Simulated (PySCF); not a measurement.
Gas-phase reaction: 2 SnH3Cl + Cl2 → 2 SnH2Cl2 + 2 H

Energies from PySCF, thermal terms from the rigid-rotor harmonic-oscillator model, ideal gas at 1 bar. † marks an energy on the PBE0/def2-TZVP geometry and frequencies; other levels use their own. CCSD(T) freezes the core. Open shells (unrestricted): H (multiplicity 2); the rest are closed-shell singlets. Sn: scalar-relativistic def2 core potential, no spin-orbit coupling. SnH3Cl, SnH2Cl2: computed as isolated molecules; such fragments, hydroxides, amides, oligomers or adducts are transient or little studied in the gas. CCSD(T) isn't extrapolated to the basis-set limit; its ΔH°(298 K) is 74.6 kJ in def2-SVP and 103.2 kJ in def2-TZVPP. The harmonic model lacks anharmonicity and excited electronic states, which grow with temperature; levels with a mode under 35 cm⁻¹ are left out. Soft modes under 120 cm⁻¹ make the harmonic entropy rough for SnH2Cl2.

ΔH° and ΔS° at 298 K: CCSD(T)/def2-SVP† 75 kJ, 84 J/K; CCSD(T)/def2-TZVPP† 103 kJ, 84 J/K; PBE/def2-SVP 84 kJ, 84 J/K; PBE0/def2-QZVP† 93 kJ, 84 J/K; PBE0/def2-TZVP 91 kJ, 84 J/K.

Q: With the heat capacities included, give log10 K (1 bar) at 800, 1000, 1200, 1400, 1800 K from CCSD(T)/def2-SVP†, CCSD(T)/def2-TZVPP†, PBE/def2-SVP, PBE0/def2-QZVP†, PBE0/def2-TZVP.

A: 
```json
[
 {"T (K)": "800", "CCSD(T)/def2-SVP†": "0.0", "CCSD(T)/def2-TZVPP†": "-1.8", "PBE/def2-SVP": "-0.6", "PBE0/def2-QZVP†": "-1.2", "PBE0/def2-TZVP": "-1.1"},
 {"T (K)": "1000", "CCSD(T)/def2-SVP†": "1.2", "CCSD(T)/def2-TZVPP†": "-0.3", "PBE/def2-SVP": "0.6", "PBE0/def2-QZVP†": "0.2", "PBE0/def2-TZVP": "0.3"},
 {"T (K)": "1200", "CCSD(T)/def2-SVP†": "2.0", "CCSD(T)/def2-TZVPP†": "0.7", "PBE/def2-SVP": "1.5", "PBE0/def2-QZVP†": "1.1", "PBE0/def2-TZVP": "1.2"},
 {"T (K)": "1400", "CCSD(T)/def2-SVP†": "2.5", "CCSD(T)/def2-TZVPP†": "1.5", "PBE/def2-SVP": "2.1", "PBE0/def2-QZVP†": "1.8", "PBE0/def2-TZVP": "1.9"},
 {"T (K)": "1800", "CCSD(T)/def2-SVP†": "3.3", "CCSD(T)/def2-TZVPP†": "2.5", "PBE/def2-SVP": "3.0", "PBE0/def2-QZVP†": "2.8", "PBE0/def2-TZVP": "2.8"}
]
```
